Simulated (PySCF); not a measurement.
Gas-phase reaction: SiHCl + HCl + SiF4 → 2 SiHF2 + Cl2

Computed with PySCF (xtb for GFN2) and rigid-rotor harmonic-oscillator thermochemistry at 1 bar. † marks an energy on the PBE0/def2-TZVP geometry and frequencies; other levels use their own. 6-31G* has spherical d functions here. Open shells (unrestricted): SiHF2 (multiplicity 2); the rest are closed-shell singlets. GFN2 has no spin-polarisation term. B3LYP is the form with VWN-RPA correlation. SiHCl, SiHF2: computed as isolated molecules; such fragments, hydroxides, amides, oligomers or adducts are transient or little studied in the gas. The harmonic model lacks anharmonicity and excited electronic states, which grow with temperature; levels with a mode under 35 cm⁻¹ are left out.

```json
[
 {"level": "B3LYP/6-31G*", "ΔE electronic, kJ": "449", "ΔH°(298 K), kJ": "448", "ΔS°(298 K), J/K": "45", "ΔG°(2500 K), kJ": "344"},
 {"level": "GFN2-xTB", "ΔE electronic, kJ": "330", "ΔH°(298 K), kJ": "332", "ΔS°(298 K), J/K": "40", "ΔG°(2500 K), kJ": "236"},
 {"level": "PBE/def2-SVP", "ΔE electronic, kJ": "422", "ΔH°(298 K), kJ": "421", "ΔS°(298 K), J/K": "45", "ΔG°(2500 K), kJ": "314"},
 {"level": "PBE/def2-TZVP†", "ΔE electronic, kJ": "410", "ΔH°(298 K), kJ": "409", "ΔS°(298 K), J/K": "45", "ΔG°(2500 K), kJ": "305"},
 {"level": "PBE0/def2-SVP†", "ΔE electronic, kJ": "445", "ΔH°(298 K), kJ": "444", "ΔS°(298 K), J/K": "45", "ΔG°(2500 K), kJ": "340"},
 {"level": "PBE0/def2-TZVP", "ΔE electronic, kJ": "429", "ΔH°(298 K), kJ": "428", "ΔS°(298 K), J/K": "45", "ΔG°(2500 K), kJ": "323"},
 {"level": "LDA/def2-TZVP†", "ΔE electronic, kJ": "441", "ΔH°(298 K), kJ": "440", "ΔS°(298 K), J/K": "45", "ΔG°(2500 K), kJ": "335"}
]
```
ΔH° is lowest at GFN2-xTB and highest at B3LYP/6-31G*. No reference value is set beside these.
